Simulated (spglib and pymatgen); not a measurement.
## NdGa2Pt3 in P6/mmm

```cif
data_Ga2NdPt3
_chemical_formula_sum 'Nd1 Ga2 Pt3'
_space_group_name_H-M_alt 'P6/mmm'
_space_group_IT_number 191
_space_group_name_Hall '-P 6 2'
_cell_length_a 5.58443
_cell_length_b 5.58443
_cell_length_c 3.99425
_cell_angle_alpha 90.000
_cell_angle_beta 90.000
_cell_angle_gamma 120.000
loop_
_atom_site_label
_atom_site_type_symbol
_atom_site_symmetry_multiplicity
_atom_site_Wyckoff_symbol
_atom_site_fract_x
_atom_site_fract_y
_atom_site_fract_z
_atom_site_occupancy
Nd1 Nd 1 a 0.00000 0.00000 0.00000 1
Ga1 Ga 2 c 0.33333 0.66667 0.00000 1
Pt1 Pt 3 g 0.50000 0.50000 0.50000 1
```

Question: Decompose the zone-centre vibrations into irreducible representations and say which are IR or Raman active.

Answer: Point group 6/mmm, 6 atoms in the primitive cell, 18 modes. Γ = B1g + E2g + 3A2u + B1u + B2u + 4E1u + E2u. Acoustic: A2u + E1u. IR active: 2A2u + 3E1u. Raman active: E2g. Silent: B1g + B1u + B2u + E2u. (Labels as in phonopy's character tables, standard setting.)

Structure: Materials Project mp-1220219, relaxed with DFT. (spglib and pymatgen; tolerance 0.01 Å.)
